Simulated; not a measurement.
Complexes with C[SiH3] (SMILES), at minima found by a random search and relaxed with B3LYP-D3(BJ)/def2-TZVP or GFN2-xTB; rigid monomers, counterpoise for basis-set methods; #1 marks a second minimum.

Comparison levels: MP2/CBS(aug-cc-pV(D+d)Z, aug-cc-pV(T+d)Z) + ΔCCSD(T)/aug-cc-pV(D+d)Z for N#N ··· C[SiH3], Cl ··· C[SiH3] #1, [C-]#[O+] ··· C[SiH3] #1, CC ··· C[SiH3]; MP2/CBS(def2-TZVPPD, def2-QZVPPD) + ΔCCSD(T)/def2-SVPD for Br ··· C[SiH3]. Inner cores are frozen. CBS: X⁻³ on the correlation energy. It is one level among others.

Computed with the unnamed code, MOPAC, PySCF.

```tsv
system	wB97X-V/def2-TZVPPD	B2PLYP-D4/def2-TZVPPD	PM6	PBE0-D3(BJ)/def2-TZVPPD	comparison level
N#N ··· C[SiH3]	-0.84	-0.54	-0.16	-0.96	…
Cl ··· C[SiH3] #1	-1.75	-1.75	-1.61	-2.40	-1.80
[C-]#[O+] ··· C[SiH3] #1	-1.04	-0.70	-0.89	-1.28	-1.00
Br ··· C[SiH3]	-1.58	-1.55	-1.51	-2.32	…
CC ··· C[SiH3]	-1.52	-1.26	-0.12	-1.72	-1.55
```

Values are the interaction energy in kcal/mol. What belongs in the gaps?


- Br ··· C[SiH3], comparison level: -1.66
- N#N ··· C[SiH3], comparison level: -0.81
